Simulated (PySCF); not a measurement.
Gas-phase reaction: 2 SnH3Cl + 3 Cl2 ⇌ 2 SnCl4 + 3 H2

Computed with PySCF (xtb for GFN2) and rigid-rotor harmonic-oscillator thermochemistry at 1 bar. † marks an energy on the PBE0/def2-TZVP geometry and frequencies; other levels use their own. MP2 freezes the core. All species are closed-shell singlets. Sn: scalar-relativistic def2 core potential, no spin-orbit coupling. SnH3Cl: computed as isolated molecules; such fragments, hydroxides, amides, oligomers or adducts are transient or little studied in the gas. MP2 isn't extrapolated to the basis-set limit; its ΔH°(298 K) is -1053.4 kJ in def2-SVP and -1021.1 kJ in def2-TZVPP. The harmonic model lacks anharmonicity and excited electronic states, which grow with temperature; levels with a mode under 35 cm⁻¹ are left out. Soft modes under 120 cm⁻¹ make the harmonic entropy rough for SnCl4.

ΔH° and ΔS° at 298 K: BLYP/def2-TZVP† -884 kJ, -93 J/K; GFN2-xTB -653 kJ, -68 J/K; MP2/def2-SVP† -1053 kJ, -93 J/K.

Problem. With the heat capacities included, give log10 K (1 bar) at 800, 1400, 1600, 1800, 2500 K from BLYP/def2-TZVP†, GFN2-xTB, MP2/def2-SVP†.

Solution. 
```json
[
 {"T (K)": "800", "BLYP/def2-TZVP†": "53.7", "GFN2-xTB": "39.9", "MP2/def2-SVP†": "64.8"},
 {"T (K)": "1400", "BLYP/def2-TZVP†": "29.5", "GFN2-xTB": "22.0", "MP2/def2-SVP†": "35.8"},
 {"T (K)": "1600", "BLYP/def2-TZVP†": "25.5", "GFN2-xTB": "19.1", "MP2/def2-SVP†": "31.0"},
 {"T (K)": "1800", "BLYP/def2-TZVP†": "22.3", "GFN2-xTB": "16.7", "MP2/def2-SVP†": "27.2"},
 {"T (K)": "2500", "BLYP/def2-TZVP†": "15.3", "GFN2-xTB": "11.5", "MP2/def2-SVP†": "18.8"}
]
```
